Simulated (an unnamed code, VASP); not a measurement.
# Cross-check of TeMoWSeS2 (2H-WSTe under 2H-MoSSe, AA') between VASP and the unnamed code, part 2 of 2

One calculation is typed for both programs; each brings its own data sets. How far apart do they land? Of the first pair: The structure shown is the start of the unnamed-code relaxation below; VASP solves that cell, so the two are compared at the walk's first step.

VASP 6.6.1 and the unnamed code.

So far: The starting structure; the unnamed code: relaxation, PBE with D3(BJ).

### 3. VASP: single point, PBE with D3(BJ), start cell, pair 1

Level of this step: PBE with D3(BJ), no spin polarisation; plane waves and PAW (Te, W, S, Se, Mo_sv) (VASP).

The same cell, functional, mesh and smearing now go to VASP, with its own data sets.

Lines of VASP's logs that name or quote its potential files are left out.

INCAR

```
SYSTEM = TeMoWSeS2
PREC = Accurate
ENCUT = 520
EDIFF = 1E-06
NELM = 120
ISMEAR = -1
SIGMA = 0.05
LREAL = .FALSE.
ALGO = Normal
GGA = PE
IVDW = 12
NBANDS = 28
LASPH = .TRUE.
LORBIT = 11
LWAVE = .FALSE.
LCHARG = .FALSE.
ISIF = 2
LDIPOL = .TRUE.
IDIPOL = 3
DIPOL = 0.5 0.5 0.503
LVHAR = .TRUE.
GGA_COMPAT = .FALSE.
EFERMI = MIDGAP
NELMDL = -8
KPAR = 2
```

POSCAR

```
TeMoWSeS2
1.0
    3.3075000000      0.0000000000      0.0000000000
   -1.6537500000      2.8643790000      0.0000000000
    0.0000000000      0.0000000000     51.3567220000
Te W S Se Mo
1 1 2 1 1
Direct
    0.3333333333      0.6666666667      0.4011159435
    1.0000000000      0.0000000000      0.4419310290
    0.3333333333      0.6666666667      0.4734268281
    1.0000000000      0.0000000000      0.5988840565
    1.0000000000      0.0000000000      0.5328153538
    0.3333333333      0.6666666667      0.5680283878
```

KPOINTS

```
Automatic mesh
0
Gamma
12 12 1
0 0 0
```

Potentials, in the order of the species: Te, W, S, Se and Mo_sv (PBE family, release 64).

Started as:

```bash
$ mpirun -np 2 vasp_std
```

Numbers of over 12 decimals in the logs are rounded to 6 here.

What it wrote:

```text
[banner, memory and clock lines left out]
running    2 mpi-ranks, on    1 nodes
 distrk:  each k-point on    1 cores,    2 groups
 distr:  one band on    1 cores,    1 groups

 POSCAR found type information on POSCAR TeW S SeMo
 POSCAR found :  5 types and       6 ions
 LDA part: xc-table for (Slater+PW92), standard interpolation
|                                                                             |
|           W    W    AA    RRRRR   N    N  II  N    N   GGGG   !!!           |
|           W    W   A  A   R    R  NN   N  II  NN   N  G    G  !!!           |
|           W    W  A    A  R    R  N N  N  II  N N  N  G       !!!           |
|           W WW W  AAAAAA  RRRRR   N  N N  II  N  N N  G  GGG   !            |
|           WW  WW  A    A  R   R   N   NN  II  N   NN  G    G                |
|           W    W  A    A  R    R  N    N  II  N    N   GGGG   !!!           |
|                                                                             |
|     One of the lattice vectors is very long (>50 A), but AMIN is rather     |
|     large. This can spoil convergence since charge sloshing might occur     |
|     along the long lattice vector. If problems with convergence are         |
|     observed, try to decrease AMIN to a smaller value (e.g. 0.01).          |
|     Note: This warning only applies if the self-consistency cycle is        |
|     used.                                                                   |
|                                                                             |

 POSCAR, INCAR and KPOINTS ok, starting setup
 FFT: planning ... GRIDC
 FFT: planning ... GRID_SOFT
 FFT: planning ... GRID
 WAVECAR not read
 entering main loop
       N       E                     dE             d eps       ncg     rms          rms(c)
DAV:   1     0.303697488068E+03    0.30370E+03   -0.18254E+04  1368   0.116E+03
DAV:   2    -0.676661165915E+01   -0.31046E+03   -0.30354E+03  1548   0.230E+02
DAV:   3    -0.435323788002E+02   -0.36766E+02   -0.36527E+02  1356   0.784E+01
DAV:   4    -0.444845160275E+02   -0.95214E+00   -0.94303E+00  1556   0.140E+01
DAV:   5    -0.445126687041E+02   -0.28153E-01   -0.28025E-01  1676   0.210E+00
DAV:   6    -0.445130622314E+02   -0.39353E-03   -0.39297E-03  1612   0.240E-01
DAV:   7    -0.445130729733E+02   -0.10742E-04   -0.10739E-04  1628   0.332E-02
DAV:   8    -0.445130731989E+02   -0.22558E-06   -0.22542E-06  1292   0.405E-03    0.262E+01
DAV:   9    -0.425729501629E+02    0.19401E+01   -0.16673E+01  1284   0.217E+01    0.122E+01
DAV:  10    -0.424455861926E+02    0.12736E+00   -0.11680E+01  1272   0.180E+01    0.769E+00
DAV:  11    -0.421218682889E+02    0.32372E+00   -0.74089E+00  1372   0.144E+01    0.402E+00
DAV:  12    -0.418386457714E+02    0.28322E+00   -0.98777E+00  1584   0.134E+01    0.227E+00
DAV:  13    -0.417513672722E+02    0.87278E-01   -0.85960E-01  1460   0.630E+00    0.106E+00
DAV:  14    -0.417540762835E+02   -0.27090E-02   -0.12286E-01  1328   0.196E+00    0.797E-01
[...]
DAV:  29    -0.417501343232E+02   -0.63136E-05   -0.85122E-06  1232   0.130E-02    0.370E-03
DAV:  30    -0.417501483494E+02   -0.14026E-04   -0.11867E-06  1040   0.945E-03    0.581E-03
DAV:  31    -0.417501606816E+02   -0.12332E-04   -0.10299E-06   900   0.524E-03    0.716E-03
DAV:  32    -0.417501628874E+02   -0.22059E-05   -0.55623E-07   764   0.757E-03    0.620E-03
DAV:  33    -0.417501645175E+02   -0.16301E-05   -0.98552E-07   940   0.800E-03    0.446E-03
DAV:  34    -0.417501684611E+02   -0.39436E-05   -0.17227E-06  1008   0.121E-02    0.106E-03
DAV:  35    -0.417501734363E+02   -0.49753E-05   -0.18267E-06  1040   0.101E-02    0.136E-03
DAV:  36    -0.417501737993E+02   -0.36298E-06   -0.72438E-07   652   0.390E-03
   1 F= -.44030766E+02 E0= -.44030645E+02  d E =-.243405E-03
```

From OUTCAR (step 3):

```text
ion  position               nearest neighbor table
   1  0.333  0.667  0.401-   2 2.84   2 2.84   2 2.84
   2  0.000  0.000  0.442-   3 2.50   3 2.50   3 2.50   1 2.84   1 2.84   1 2.84
   3  0.333  0.667  0.473-   2 2.50   2 2.50   2 2.50
   4  0.000  0.000  0.599-   6 2.48   6 2.48   6 2.48
   5  0.000  0.000  0.533-   6 2.63   6 2.63   6 2.63
   6  0.333  0.667  0.568-   4 2.48   4 2.48   4 2.48   5 2.63   5 2.63   5 2.63

  LATTYP: Found a hexagonal cell.
 ALAT       =     3.3075000000
 C/A-ratio  =    15.5273535903

 Subroutine GETGRP returns: Found  6 space group operations
 (whereof  6 operations were pure point group operations)

The static configuration has the point symmetry C_3v.

 Found     19 irreducible k-points:

   k-points           NKPTS =     19   k-points in BZ     NKDIM =     19   number of bands    NBANDS=     28

   dimension x,y,z NGX =    28 NGY =   28 NGZ =  384
   dimension x,y,z NGXF=    56 NGYF=   56 NGZF=  768

   ENCUT  =  520.0 eV  38.22 Ry    6.18 a.u.   6.15  6.15 95.49*2*pi/ulx,y,z

   NELECT =      44.0000    total number of electrons

 k-points in reciprocal lattice and weights: Automatic mesh
   0.00000000  0.00000000  0.00000000       0.007
   0.08333333 -0.00000000  0.00000000       0.042
   0.16666667  0.00000000  0.00000000       0.042
   0.25000000  0.00000000  0.00000000       0.042
   0.33333333  0.00000000  0.00000000       0.042
   0.41666667 -0.00000000  0.00000000       0.042
   0.50000000  0.00000000  0.00000000       0.021
   0.08333333  0.08333333  0.00000000       0.042
   0.16666667  0.08333333  0.00000000       0.083
[...]
0.33333333  0.25000000  0.00000000       0.083
   0.33333333  0.33333333  0.00000000       0.014

 dipolmoment           0.000000      0.000000      0.115035 electrons x Angstroem

 average (electrostatic) potential at core
       1 -96.8573       2 -48.2792       3 -93.8906       4 -93.2300       5 -60.1010
       6 -83.7521

 E-fermi :  -1.7104

 k-point     1 :       0.0000    0.0000    0.0000
  band No.  band energies     occupation
    ...
     18      -2.9428      2.00000
     19      -2.7022      2.00000
     20      -2.7022      2.00000
     21      -2.4897      2.00000
     22      -1.9671      1.98829
     23       0.2049      0.00000
     24       0.2049      0.00000
     25       0.5937      0.00000
     26       0.5937      0.00000
     27       0.7291      0.00000
    ...

 k-point     2 :       0.0833   -0.0000    0.0000
  band No.  band energies     occupation
    ...
     18      -3.0560      2.00000
     19      -2.9117      2.00000
     20      -2.7853      2.00000
     21      -2.4588      2.00000
     22      -2.0545      1.99795
     23       0.1080      0.00000
     24       0.2365      0.00000
     25       0.3782      0.00000
     26       0.4721      0.00000
     27       0.6005      0.00000
    ...

 k-point     3 :       0.1667    0.0000    0.0000
  band No.  band energies     occupation
    ...
     18      -3.2358      2.00000
     19      -3.2209      2.00000
     20      -2.8907      2.00000
     21      -2.7189      2.00000
     22      -2.2869      1.99998
     23      -0.6091      0.00000
     24      -0.1424      0.00000
     25       0.1377      0.00000
     26       0.2909      0.00000
     27       0.3607      0.00000
    ...

 Edisp (eV)   -2.28059

  Total      -6.26962    -6.26962   -13.03144    -0.00000     0.00000    -0.00000
  in kB     -20.64544   -20.64544   -42.91167    -0.00000     0.00000    -0.00000
  external pressure =      -28.07 kB  Pullay stress =        0.00 kB

  energy-cutoff  :      520.00
  volume of cell :      486.55
      direct lattice vectors                 reciprocal lattice vectors
     3.307500000  0.000000000  0.000000000     0.302343159  0.174557906  0.000000000
    -1.653750000  2.864379000  0.000000000     0.000000000  0.349115812  0.000000000
     0.000000000  0.000000000 51.356722000     0.000000000  0.000000000  0.019471648

 POSITION                                       TOTAL-FORCE (eV/Angst)
 -----------------------------------------------------------------------------------
     -0.00000      1.90959     20.60000         0.000000     -0.000000      2.029120
      0.00000      0.00000     22.69613        -0.000000      0.000000     -0.019463
     -0.00000      1.90959     24.31365        -0.000000     -0.000000     -1.954930
      0.00000      0.00000     30.75672         0.000000      0.000000     -1.360216
      0.00000      0.00000     27.36365         0.000000     -0.000000      1.698544
     -0.00000      1.90959     29.17208        -0.000000     -0.000000     -0.393054
 -----------------------------------------------------------------------------------
    total drift:                                0.000000     -0.000000     -0.000618

  FREE ENERGIE OF THE ION-ELECTRON SYSTEM (eV)
  ---------------------------------------------------
  free  energy   TOTEN  =       -44.0307664977 eV

  energy  without entropy=      -44.0305230929  energy(sigma->0) =      -44.03064480

 vacuum level on the upper side and lower side of the slab         3.985         1.788

 total charge
# of ion       s       p       d       tot
------------------------------------------
    1        1.389   1.953   0.065   3.407
    2        0.492   0.526   4.006   5.024
    3        1.361   2.291   0.000   3.651
    4        1.361   2.295   0.000   3.657
    5        1.483   2.268   0.049   3.801
    6        2.256   6.162   3.801  12.219
--------------------------------------------------
tot          8.342  15.496   7.922  31.760

[... 3 further parts left out ...]
```

This run has no spin polarisation, so a moment on W and Mo, if there is one, isn't seen. The data set W keeps the semicore shell frozen, which is cheaper and a little less accurate.

### 4. Comparison

Known differences besides the potentials themselves: the unnamed code cuts the interaction across the vacuum, VASP repeats the sheet with a dipole correction (LDIPOL); the data sets hold 72 valence electrons in the unnamed code (on its default PAW (the set named soft_2) files) and 44 in VASP; the cutoff is 420 eV in the unnamed code and 520 eV in VASP. Total energies have different zeros and are not compared.

Forces (eV/Å; atoms numbered as in POSCAR):

```
atom       unnamed x, y, z          VASP x, y, z
 Te1   0.000, 0.000, 1.961   0.000, 0.000, 2.029
  W2  0.000, 0.000, -0.037  0.000, 0.000, -0.019
  S3  0.000, 0.000, -1.869  0.000, 0.000, -1.955
  S4  0.000, 0.000, -1.356  0.000, 0.000, -1.360
 Se5   0.000, 0.000, 1.721   0.000, 0.000, 1.699
 Mo6  0.000, 0.000, -0.419  0.000, 0.000, -0.393
```

The forces differ by 27 meV/Å r.m.s., which is 3.3 % of the r.m.s. force of 0.844 eV/Å (both taken over all components). Where the cell holds vacuum, a pressure given here is an average over it and none of the material.

### 5. What the set-up changes

Further runs change the set-up of one program: the unnamed code's method, potentials or start, or VASP's data sets, cutoff or form of LDA. The table gives that difference for each run.

```csv
run,r.m.s. force difference (meV/Å)
as above,27
"VASP with the data sets Te_sv_GW, W, S, Se_sv_GW and Mo and a cutoff of 620 eV",30
```

### 6. The unnamed code: relaxation, PBE with D3(BJ)

This run makes the geometry at which the two programs are then compared.

The structure compared here is the end of the unnamed-code relaxation.

This is the run of step 2 again, met here at its other cell.

### 7. VASP: single point, PBE with D3(BJ), relaxed cell, pair 2

The same cell, functional, mesh and smearing now go to VASP, with its own data sets.

INCAR is that of step 3.

POSCAR

```
TeMoWSeS2
1.0
    3.2719086452      0.0000000000      0.0000000000
   -1.6359543226      2.8335560056      0.0000000000
    0.0000000000      0.0000000000     51.3567215722
Te W S Se Mo
1 1 2 1 1
Direct
    0.3333333333      0.6666666667      0.4067147270
    1.0000000000      0.0000000000      0.4445326906
    0.3333333333      0.6666666667      0.4738844224
    1.0000000000      0.0000000000      0.5943141161
    1.0000000000      0.0000000000      0.5319422254
    0.3333333333      0.6666666667      0.5648134297
```

KPOINTS is that of step 3.

Started as:

```bash
$ mpirun -np 2 vasp_std
```

What it wrote:

```text
[banner, memory and clock lines left out]
running    2 mpi-ranks, on    1 nodes
[...]
LDA part: xc-table for (Slater+PW92), standard interpolation
 [... a notice as in an earlier step ...]

 POSCAR, INCAR and KPOINTS ok, starting setup
[...]
entering main loop
       N       E                     dE             d eps       ncg     rms          rms(c)
DAV:   1     0.317757338590E+03    0.31776E+03   -0.18394E+04  1368   0.117E+03
DAV:   2    -0.586462164419E+01   -0.32362E+03   -0.31573E+03  1548   0.236E+02
DAV:   3    -0.434754001856E+02   -0.37611E+02   -0.37223E+02  1316   0.801E+01
DAV:   4    -0.445367505131E+02   -0.10614E+01   -0.10516E+01  1560   0.147E+01
[...]
DAV:  28    -0.421392022976E+02   -0.29946E-05   -0.46778E-08   760   0.636E-04    0.533E-04
DAV:  29    -0.421392038086E+02   -0.15109E-05   -0.20515E-08   728   0.408E-04    0.219E-04
DAV:  30    -0.421392043183E+02   -0.50975E-06   -0.55080E-09   644   0.241E-04
   1 F= -.44562122E+02 E0= -.44562063E+02  d E =-.118952E-03
```

Hardware: 2 MPI ranks of AMD EPYC 9R45 (Zen 5), shared host.

Parts of OUTCAR (step 7):

```text
 Edisp (eV)   -2.42292

  Total      -0.21845    -0.21845    -0.21831    -0.00000     0.00000     0.00000
  in kB      -0.73509    -0.73509    -0.73460    -0.00000     0.00000     0.00000
  external pressure =       -0.73 kB  Pullay stress =        0.00 kB

 POSITION                                       TOTAL-FORCE (eV/Angst)
 -----------------------------------------------------------------------------------
     -0.00000      1.88904     20.88753         0.000000     -0.000000      0.068749
      0.00000      0.00000     22.82974        -0.000000      0.000000     -0.009321
     -0.00000      1.88904     24.33715        -0.000000      0.000000     -0.058281
      0.00000      0.00000     30.52202        -0.000000      0.000000     -0.009703
      0.00000      0.00000     27.31881         0.000000     -0.000000     -0.035194
     -0.00000      1.88904     29.00697        -0.000000      0.000000      0.043750
 -----------------------------------------------------------------------------------
    total drift:                                0.000000     -0.000000      0.000002

  FREE ENERGIE OF THE ION-ELECTRON SYSTEM (eV)
  ---------------------------------------------------
  free  energy   TOTEN  =       -44.5621224419 eV

  energy  without entropy=      -44.5620034903  energy(sigma->0) =      -44.56206297

[... 1 part as in an earlier step ...]

[... 2 further parts left out ...]
[key lines of the parts left out:]
E-fermi :  -1.4187
```

### 8. Comparison

What differs besides the data sets and the points named for the pairs above, as far as they apply: the data sets hold 72 valence electrons in the unnamed code (on its default PAW (the set named soft_2) files) and 44 in VASP. Total energies have different zeros and are not compared.

Compared:

```csv
quantity,unnamed code,VASP,difference
gap on the k mesh (eV),0.582,0.591,-0.008
```

Forces (eV/Å; atoms numbered as in POSCAR):

| atom | unnamed code x, y, z | VASP x, y, z |
| --- | --- | --- |
| Te1 | 0.000, 0.000, 0.001 | 0.000, 0.000, 0.069 |
| W2 | 0.000, 0.000, 0.002 | 0.000, 0.000, -0.009 |
| S3 | 0.000, 0.000, -0.001 | 0.000, 0.000, -0.058 |
| S4 | 0.000, 0.000, -0.001 | 0.000, 0.000, -0.010 |
| Se5 | 0.000, 0.000, -0.001 | 0.000, 0.000, -0.035 |
| Mo6 | 0.000, 0.000, 0.001 | 0.000, 0.000, 0.044 |

The forces differ by 25 meV/Å r.m.s., where the r.m.s. force is 0.001 eV/Å in the unnamed code and 0.025 eV/Å in VASP: the atoms lie near their places of rest in the unnamed code, so a percentage would say little (all taken over all components). A gap on the mesh is an upper bound, since the band edges may lie between its points; neither run holds spin-orbit coupling, which can move the band edges of a compound of W. Where the cell holds vacuum, a pressure given here is an average over it and none of the material.

### 9. Results

| Item | Value |
| --- | --- |
| r.m.s. force difference (single point, PBE with D3(BJ), start cell, pair 1) | 3.3 % of the r.m.s. force |
| r.m.s. force difference (single point, PBE with D3(BJ), relaxed cell, pair 2) | 25 meV/Å |

The r.m.s. force difference is 25 meV/Å (single point, PBE with D3(BJ), relaxed cell, pair 2), beyond the 12 meV/Å picked in this series as the mark of a large difference. The data sets hold unlike numbers of valence electrons (72 in the unnamed code and 44 in VASP), so part of the differences may come from the potentials. For single point, PBE with D3(BJ), start cell, pair 1, no further run moves any of the tabulated differences by more than a quarter of its size. What causes the difference of the single point, PBE with D3(BJ), relaxed cell, pair 2 pair stays open here. Such differences can come from data sets, numerical settings and the points named under the comparisons, not from the functional's error against experiment.

[Lines on the potential files, build, host, timing and source positions are cut from VASP's logs without a mark.]

[Logs are printed without paths, hosts, clocks, repeated set-up lines and the standing remarks that a program may print on its own settings, such as how far it seeks lower states.]

[Hosts, paths, dates, database ids (printed as entryN), source tags and the programs' standing remarks are cut or masked in the printed files.]

[VASP runs that did not converge can be left out without a line of their own.]
